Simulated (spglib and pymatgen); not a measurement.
Simulated powder pattern, Cu Kα1, λ = 1.54056 Å (kinematic, ideal powder, no thermal factors, no anomalous dispersion; the 14 strongest lines at most, above 1 %, up to 2θ = 90°):

```csv
2θ (°),I/Imax (%)
18.72,4.8
27.43,86
37.96,29
38.58,46
41.53,100
52.91,26
55.23,17
60.62,20
66.95,21
67.36,18
71.00,18
75.35,5.8
78.10,7.9
80.02,12
```

### Question
To which candidate does the pattern belong?
A) Er3(FeGe)4, Immm (No. 71), a = 4.1796 Å, b = 6.7128 Å, c = 13.4965 Å, α = β = γ = 90.00°
B) ErFeRu, Imma (No. 74), a = 5.1449 Å, b = 5.3593 Å, c = 7.3254 Å, α = β = γ = 90.00°
C) Er(FeB)2, I4/mmm (No. 139), a = b = 3.4582 Å, c = 9.4739 Å, α = β = γ = 90.00°
D) Lu(FeB)2, I4/mmm (No. 139), a = b = 3.4385 Å, c = 9.3042 Å, α = β = γ = 90.00°

### Answer
C, Er(FeB)2, I4/mmm (No. 139), a = b = 3.4582 Å, c = 9.4739 Å, α = β = γ = 90.00°

Other candidates: ErFeRu, DFT-relaxed, Materials Project mp-1225543; Er3(FeGe)4, DFT-relaxed, Materials Project mp-1103481; Lu(FeB)2, DFT-relaxed, Materials Project mp-12061.

Coordinates from mp-3190 of the Materials Project (computed, not measured). By spglib and pymatgen, symprec 0.01 Å.
